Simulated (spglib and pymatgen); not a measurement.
Input:

```
CELL_PARAMETERS angstrom
     -5.79046     5.79046     7.39860
      5.79046    -5.79046     7.39860
      5.79046     5.79046    -7.39860
ATOMIC_POSITIONS crystal
  Dy 0.14680 0.64680 0.50000
  Dy 0.85320 0.35320 0.50000
  Dy 0.64680 0.14680 0.50000
  Dy 0.35320 0.85320 0.50000
  Dy 0.66800 0.16800 0.83600
  Dy 0.33200 0.83200 0.16400
  Dy 0.16800 0.33200 0.50000
  Dy 0.83200 0.66800 0.50000
  Dy 0.06641 0.93174 0.26991
  Dy 0.93359 0.06826 0.73009
  Dy 0.93174 0.66183 0.86533
  Dy 0.06826 0.33817 0.13467
  Dy 0.66183 0.79650 0.73009
  Dy 0.33817 0.20350 0.26991
  Dy 0.79650 0.06641 0.13467
  Dy 0.20350 0.93359 0.86533
  Dy 0.43359 0.70350 0.86533
  Dy 0.56641 0.29650 0.13467
  Dy 0.56826 0.43359 0.73009
  Dy 0.43174 0.56641 0.26991
  Dy 0.83817 0.56826 0.13467
  Dy 0.16183 0.43174 0.86533
  Dy 0.70350 0.83817 0.26991
  Dy 0.29650 0.16183 0.73009
  Ga 0.75000 0.75000 0.00000
  Ga 0.25000 0.25000 0.00000
  Ga 0.00000 0.00000 0.00000
  Ga 0.50000 0.50000 0.00000
  Ga 0.11737 0.61737 0.73474
  Ga 0.88263 0.38263 0.26526
  Ga 0.61737 0.88263 0.50000
  Ga 0.38263 0.11737 0.50000
  Ga 0.87915 0.37915 0.85628
  Ga 0.12085 0.62085 0.14372
  Ga 0.37915 0.52287 0.50000
  Ga 0.62085 0.47713 0.50000
  Ga 0.52287 0.02287 0.14372
  Ga 0.47713 0.97713 0.85628
  Ga 0.02287 0.87915 0.50000
  Ga 0.97713 0.12085 0.50000
```

Problem. Reduce this cell to its standard setting and name the space group.

Solution. Tetragonal, point group 4/mmm, Pearson symbol tI80; the primitive cell holds 40 atoms. Sites, in one of the equivalent choices of origin:

Space group I4/mcm (No. 140); a = b = 11.581 Å, c = 14.797 Å, α = β = γ = 90.00°

```
atom  site  symmetry       x       y       z
----  ----  --------  ------  ------  ------
Dy      8g      2.mm  0.0000  0.5000  0.1468
Dy      8h      m.2m  0.3320  0.1680  0.0000
Dy     32m         1  0.0676  0.2023  0.1359
Ga      4a       422  0.0000  0.0000  0.2500
Ga      4c     4/m..  0.0000  0.0000  0.0000
Ga      8h      m.2m  0.1174  0.3826  0.0000
Ga     16l       ..m  0.3219  0.1781  0.2010
```

Coordinates from mp-1205197 of the Materials Project (computed, not measured). Worked out with spglib and pymatgen to 0.01 Å.
